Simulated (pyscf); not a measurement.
# Four-centre exchange: H₂B–NH–GeH₃ + hydrogen fluoride (HF) → F–GeH₃ + H₂B–NH₂

Gas phase, singlet surface, charge 0. Bonds broken: Ge1–N2, F10–H11. Bonds formed: Ge1–F10, N2–H11. PySCF, gas phase, ωB97X-D3(BJ)/def2-SVP geometries.

Transition state (Å):

```xyz
11

Ge    -2.3737     0.4416    -0.0496
N     -0.4605    -0.2724     0.3727
B      0.5273     0.1349    -0.5893
H     -2.5664    -0.6410    -1.1629
H     -3.4067     0.0663     1.0149
H     -2.4377     1.7786    -0.7848
H     -0.4666    -1.2560     0.6385
H      1.2432    -0.6826    -1.1146
H      0.5940     1.3091    -0.8563
F     -1.4316     1.5011     1.4918
H     -0.6497     0.5283     1.1837
```

One imaginary mode, 581i cm⁻¹; descent along it reached the two sides named, in the forms told below.

```tsv
bond	change	reactant side (Å)	saddle	product side
Ge1–N2	breaks	1.877	2.085	3.5
F10–H11	breaks	0.937	1.286	2.016
Ge1–F10	forms	3.1	2.094	1.761
N2–H11	forms	1.874	1.155	1.016
```

Electronic energies relative to the separated reactants (kcal/mol):

```json
[
 {"level": "ωB97X-D3(BJ)/def2-TZVP", "barrier": "20.3", "reaction energy": "-14.0", "reverse barrier": "34.2"},
 {"level": "PBE/def2-TZVP", "barrier": "16.8", "reaction energy": "-16.0", "reverse barrier": "32.8"},
 {"level": "r²SCAN/def2-TZVP", "barrier": "17.3", "reaction energy": "-16.3", "reverse barrier": "33.6"},
 {"level": "B3LYP-D3(BJ)/def2-TZVP", "barrier": "19.6", "reaction energy": "-15.8", "reverse barrier": "35.4"},
 {"level": "PBE0-D3(BJ)/def2-TZVP", "barrier": "19.1", "reaction energy": "-14.1", "reverse barrier": "33.2"},
 {"level": "M06-2X/def2-TZVP", "barrier": "19.6", "reaction energy": "-15.6", "reverse barrier": "35.2"},
 {"level": "ωB97M-D3(BJ)/def2-TZVP", "barrier": "20.6", "reaction energy": "-15.3", "reverse barrier": "35.9"},
 {"level": "HF/def2-TZVP", "barrier": "33.2", "reaction energy": "-18.0", "reverse barrier": "51.2"}
]
```

With ωB97M-D3(BJ)/def2-TZVP energies and thermal terms (ideal gas, 1 atm, RRHO with modes under 100 cm⁻¹ raised to 100, one conformer, R ln 2 for chiral ones without a mode under 150 cm⁻¹), in kcal/mol:

```
T (K)   ΔH‡   ΔG‡     ΔH     ΔG
-----  ----  ----  -----  -----
298    20.0  30.4  -14.5  -14.7
600    19.5  41.2  -15.3  -14.6
900    19.6  52.0  -15.9  -14.1
1200   19.9  62.8  -16.3  -13.5
```

On the reactant side the descent ends in a complex, 5.5 kcal/mol under the separated species and 25.8 kcal/mol under the saddle at ωB97X-D3(BJ)/def2-TZVP. The same reactants have a lower exit, to H₂N–GeH₃ + H₂B–F (barrier +9.1 kcal/mol at ωB97M-D3(BJ)/def2-TZVP, against +20.6 kcal/mol here). This is the saddle that the search found; another between the same sides may lie lower. Elements up to Kr have no core potential and no relativistic terms here.
